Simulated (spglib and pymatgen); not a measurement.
Space group P2₁/c (No. 14); a = 5.5113 Å, b = 4.6501 Å, c = 5.5576 Å, α = γ = 90.00°, β = 113.30°

```csv
atom,site,symmetry,x,y,z
Ni,2c,-1,0.0000,0.0000,0.5000
Te,2b,-1,0.5000,0.5000,0.5000
O,4e,1,0.1712,0.3172,0.3603
O,4e,1,0.6488,0.2143,0.3323
```

Problem. Compute the powder pattern for Cu Kα radiation (λ = 1.54184 Å).

Solution. Simulated powder pattern, Cu Kα, λ = 1.54184 Å (kinematic, ideal powder, no thermal factors, no anomalous dispersion; the 30 strongest lines at most, above 1 %, up to 2θ = 90°):

```json
[
 {"2θ (°)": "17.52", "d (Å)": "5.062", "I/Imax (%)": "14", "hkl": "(100)"},
 {"2θ (°)": "25.92", "d (Å)": "3.438", "I/Imax (%)": "11", "hkl": "(011)"},
 {"2θ (°)": "27.20", "d (Å)": "3.278", "I/Imax (%)": "100", "hkl": "(-1 1 1)"},
 {"2θ (°)": "35.16", "d (Å)": "2.552", "I/Imax (%)": "18", "hkl": "(002)"},
 {"2θ (°)": "35.25", "d (Å)": "2.546", "I/Imax (%)": "36", "hkl": "(111)"},
 {"2θ (°)": "35.47", "d (Å)": "2.531", "I/Imax (%)": "16", "hkl": "(200)"},
 {"2θ (°)": "38.13", "d (Å)": "2.360", "I/Imax (%)": "2.7", "hkl": "(-2 1 1)"},
 {"2θ (°)": "38.73", "d (Å)": "2.325", "I/Imax (%)": "9.4", "hkl": "(020)"},
 {"2θ (°)": "38.96", "d (Å)": "2.311", "I/Imax (%)": "10.0", "hkl": "(-2 0 2)"},
 {"2θ (°)": "40.31", "d (Å)": "2.237", "I/Imax (%)": "2.7", "hkl": "(012)"},
 {"2θ (°)": "53.30", "d (Å)": "1.719", "I/Imax (%)": "16", "hkl": "(022)"},
 {"2θ (°)": "53.33", "d (Å)": "1.718", "I/Imax (%)": "16", "hkl": "(-1 1 3)"},
 {"2θ (°)": "53.52", "d (Å)": "1.712", "I/Imax (%)": "16", "hkl": "(220)"},
 {"2θ (°)": "53.77", "d (Å)": "1.705", "I/Imax (%)": "15", "hkl": "(-3 1 1)"},
 {"2θ (°)": "56.11", "d (Å)": "1.639", "I/Imax (%)": "16", "hkl": "(-2 2 2)"},
 {"2θ (°)": "60.90", "d (Å)": "1.521", "I/Imax (%)": "7.2", "hkl": "(202)"},
 {"2θ (°)": "63.28", "d (Å)": "1.470", "I/Imax (%)": "6.7", "hkl": "(-1 3 1)"},
 {"2θ (°)": "63.61", "d (Å)": "1.463", "I/Imax (%)": "6.6", "hkl": "(-3 1 3)"},
 {"2θ (°)": "67.74", "d (Å)": "1.383", "I/Imax (%)": "6.7", "hkl": "(113)"},
 {"2θ (°)": "67.86", "d (Å)": "1.381", "I/Imax (%)": "9.4", "hkl": "(131)"},
 {"2θ (°)": "67.93", "d (Å)": "1.380", "I/Imax (%)": "4.9", "hkl": "(-2 0 4)"},
 {"2θ (°)": "68.12", "d (Å)": "1.377", "I/Imax (%)": "6.9", "hkl": "(311)"},
 {"2θ (°)": "68.51", "d (Å)": "1.370", "I/Imax (%)": "4.9", "hkl": "(-4 0 2)"},
 {"2θ (°)": "74.55", "d (Å)": "1.273", "I/Imax (%)": "3.2", "hkl": "(222)"},
 {"2θ (°)": "80.94", "d (Å)": "1.188", "I/Imax (%)": "2.8", "hkl": "(-1 3 3)"},
 {"2θ (°)": "81.04", "d (Å)": "1.187", "I/Imax (%)": "2.6", "hkl": "(-2 2 4)"},
 {"2θ (°)": "81.30", "d (Å)": "1.183", "I/Imax (%)": "2.9", "hkl": "(-3 3 1)"},
 {"2θ (°)": "87.12", "d (Å)": "1.119", "I/Imax (%)": "4.1", "hkl": "(024)"},
 {"2θ (°)": "87.83", "d (Å)": "1.111", "I/Imax (%)": "4.0", "hkl": "(420)"},
 {"2θ (°)": "89.73", "d (Å)": "1.093", "I/Imax (%)": "4.2", "hkl": "(-3 3 3)"}
]
```

Structure: Materials Project mp-1220014, relaxed with DFT. Analysis: spglib and pymatgen, 0.01 Å.
